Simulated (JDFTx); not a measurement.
An input for JDFTx (a modified build) (Co(0001), linear PCM (GLSSA13), water, 1 M NaF; bohr, hartree) and the course of its log:

```
lattice \
  4.6714031502 2.3357015656 0.0000000000 \
  0.0000000000 4.0455537878 0.0000000000 \
  0.0000000000 0.0000000000 41.5739747418
coords-type Lattice
ion Co 0.6666666668 0.6666666668 -0.1370843180 0
ion Co 0.0000000002 0.0000000002 -0.0456947730 0
ion Co 0.6666666668 0.6666666668 0.0456947730 0
ion Co 0.0000000002 0.0000000002 0.1370843180 0
ion-species pseudo/co_pbe_v1.2.upf
elec-cutoff 20 100
elec-ex-corr gga-PBE
coulomb-interaction Slab 001
coulomb-truncation-embed 0 0 0
kpoint-folding 12 12 1
elec-smearing Fermi 0.004
elec-n-bands 48
spintype z-spin
elec-initial-magnetization 6.8 no
initial-magnetic-moments Co 1.7 1.7 1.7 1.7
electronic-scf nIterations 100 energyDiffThreshold 1e-10 mixFraction 0.3
fluid LinearPCM
pcm-variant GLSSA13
fluid-solvent H2O
fluid-cation Na+ 1
fluid-anion F- 1
fluid-minimize nIterations 400 knormThreshold 1e-11
wavefunction read vac.wfns
elec-initial-eigenvals vac.eigenvals
dump-name f0.$VAR
dump End State Ecomponents EigStats BandEigs Forces ElecDensity IonicPositions Fillings Kpoints Dtot FluidDebug BoundCharge FluidDensity
```

```
[one cycle in 5 is shown, and the last three; fluid-solver lines are left out]
	FillingsUpdate:  mu: -0.174121834  nElectrons: 68.000000  magneticMoment: [ Abs: 7.56883  Tot: +6.85954 ]
SCF: Cycle:  0   F: -594.751542841952983   dF: -4.446e-06   |Residual|: 4.780e-04   |deigs|: 3.474e-05
	FillingsUpdate:  mu: -0.174054296  nElectrons: 68.000000  magneticMoment: [ Abs: 7.56958  Tot: +6.85958 ]
SCF: Cycle:  5   F: -594.751543530959111   dF: -3.277e-08   |Residual|: 4.295e-05   |deigs|: 1.946e-05
	FillingsUpdate:  mu: -0.174060541  nElectrons: 68.000000  magneticMoment: [ Abs: 7.56961  Tot: +6.85964 ]
SCF: Cycle: 10   F: -594.751543537287716   dF: -2.396e-09   |Residual|: 4.077e-05   |deigs|: 3.598e-05
	FillingsUpdate:  mu: -0.174060600  nElectrons: 68.000000  magneticMoment: [ Abs: 7.56953  Tot: +6.85968 ]
SCF: Cycle: 15   F: -594.751543541180354   dF: -8.002e-09   |Residual|: 1.531e-05   |deigs|: 4.156e-05
	FillingsUpdate:  mu: -0.174084246  nElectrons: 68.000000  magneticMoment: [ Abs: 7.56953  Tot: +6.85969 ]
SCF: Cycle: 20   F: -594.751543532925439   dF: -1.489e-08   |Residual|: 5.864e-05   |deigs|: 9.653e-06
	FillingsUpdate:  mu: -0.174045642  nElectrons: 68.000000  magneticMoment: [ Abs: 7.56951  Tot: +6.85968 ]
SCF: Cycle: 25   F: -594.751543530520280   dF: -2.850e-08   |Residual|: 8.135e-05   |deigs|: 3.974e-05
	FillingsUpdate:  mu: -0.174042283  nElectrons: 68.000000  magneticMoment: [ Abs: 7.56952  Tot: +6.85967 ]
SCF: Cycle: 30   F: -594.751543273026186   dF: +3.846e-08   |Residual|: 3.167e-04   |deigs|: 9.214e-07
	FillingsUpdate:  mu: -0.174079732  nElectrons: 68.000000  magneticMoment: [ Abs: 7.56952  Tot: +6.85968 ]
SCF: Cycle: 35   F: -594.751543533330050   dF: +5.284e-09   |Residual|: 5.187e-05   |deigs|: 1.227e-05
	FillingsUpdate:  mu: -0.174067837  nElectrons: 68.000000  magneticMoment: [ Abs: 7.56953  Tot: +6.85968 ]
SCF: Cycle: 40   F: -594.751543482008969   dF: +4.047e-08   |Residual|: 1.176e-04   |deigs|: 1.015e-05
	FillingsUpdate:  mu: -0.174067552  nElectrons: 68.000000  magneticMoment: [ Abs: 7.56952  Tot: +6.85968 ]
SCF: Cycle: 45   F: -594.751543509031876   dF: -2.379e-08   |Residual|: 8.081e-05   |deigs|: 2.212e-06
	FillingsUpdate:  mu: -0.174067800  nElectrons: 68.000000  magneticMoment: [ Abs: 7.56953  Tot: +6.85967 ]
SCF: Cycle: 50   F: -594.751543504742358   dF: +3.630e-08   |Residual|: 9.007e-05   |deigs|: 4.209e-05
	FillingsUpdate:  mu: -0.174071244  nElectrons: 68.000000  magneticMoment: [ Abs: 7.56952  Tot: +6.85968 ]
SCF: Cycle: 55   F: -594.751543497130911   dF: +4.737e-09   |Residual|: 1.022e-04   |deigs|: 1.551e-06
	FillingsUpdate:  mu: -0.174086635  nElectrons: 68.000000  magneticMoment: [ Abs: 7.56953  Tot: +6.85968 ]
SCF: Cycle: 60   F: -594.751543541669321   dF: -2.907e-08   |Residual|: 1.929e-05   |deigs|: 1.848e-05
	FillingsUpdate:  mu: -0.174072088  nElectrons: 68.000000  magneticMoment: [ Abs: 7.56952  Tot: +6.85967 ]
SCF: Cycle: 65   F: -594.751543515509866   dF: +2.646e-08   |Residual|: 8.183e-05   |deigs|: 9.486e-06
	FillingsUpdate:  mu: -0.174056265  nElectrons: 68.000000  magneticMoment: [ Abs: 7.56952  Tot: +6.85967 ]
SCF: Cycle: 70   F: -594.751543518619314   dF: +1.759e-08   |Residual|: 4.963e-05   |deigs|: 1.839e-05
	FillingsUpdate:  mu: -0.174075443  nElectrons: 68.000000  magneticMoment: [ Abs: 7.56952  Tot: +6.85967 ]
SCF: Cycle: 75   F: -594.751543509161365   dF: +3.206e-08   |Residual|: 9.479e-05   |deigs|: 9.822e-06
	FillingsUpdate:  mu: -0.174082440  nElectrons: 68.000000  magneticMoment: [ Abs: 7.56952  Tot: +6.85967 ]
SCF: Cycle: 80   F: -594.751543541260389   dF: -1.219e-09   |Residual|: 2.300e-05   |deigs|: 4.132e-06
	FillingsUpdate:  mu: -0.174065657  nElectrons: 68.000000  magneticMoment: [ Abs: 7.56952  Tot: +6.85967 ]
SCF: Cycle: 85   F: -594.751543533260360   dF: -7.847e-08   |Residual|: 3.798e-05   |deigs|: 2.843e-06
	FillingsUpdate:  mu: -0.174068146  nElectrons: 68.000000  magneticMoment: [ Abs: 7.56952  Tot: +6.85967 ]
SCF: Cycle: 90   F: -594.751543536685745   dF: -2.417e-08   |Residual|: 2.471e-05   |deigs|: 3.962e-06
	FillingsUpdate:  mu: -0.174079001  nElectrons: 68.000000  magneticMoment: [ Abs: 7.56952  Tot: +6.85967 ]
SCF: Cycle: 95   F: -594.751543541680007   dF: -1.188e-08   |Residual|: 7.719e-06   |deigs|: 1.146e-05
	FillingsUpdate:  mu: -0.174077097  nElectrons: 68.000000  magneticMoment: [ Abs: 7.56952  Tot: +6.85967 ]
SCF: Cycle: 97   F: -594.751543540902617   dF: -8.265e-11   |Residual|: 1.321e-05   |deigs|: 8.269e-07
	FillingsUpdate:  mu: -0.174063443  nElectrons: 68.000000  magneticMoment: [ Abs: 7.56952  Tot: +6.85967 ]
SCF: Cycle: 98   F: -594.751543514994637   dF: +2.591e-08   |Residual|: 6.870e-05   |deigs|: 1.370e-05
	FillingsUpdate:  mu: -0.174066483  nElectrons: 68.000000  magneticMoment: [ Abs: 7.56952  Tot: +6.85967 ]
SCF: Cycle: 99   F: -594.751543532559936   dF: -1.757e-08   |Residual|: 3.712e-05   |deigs|: 3.149e-06
SCF: None of the convergence criteria satisfied after 100 iterations.
IonicMinimize: Iter:   0  F: -594.751543532559936  |grad|_K:  0.000e+00
IonicMinimize: Converged (|grad|_K<1.000000e-04).
```

This run gave no converged result. The loop ran out of cycles short of its threshold. It has stalled and not diverged: the last ten energies span 4e-08 Ha, so the total is near its end, but levels, forces and charges aren't shown converged.
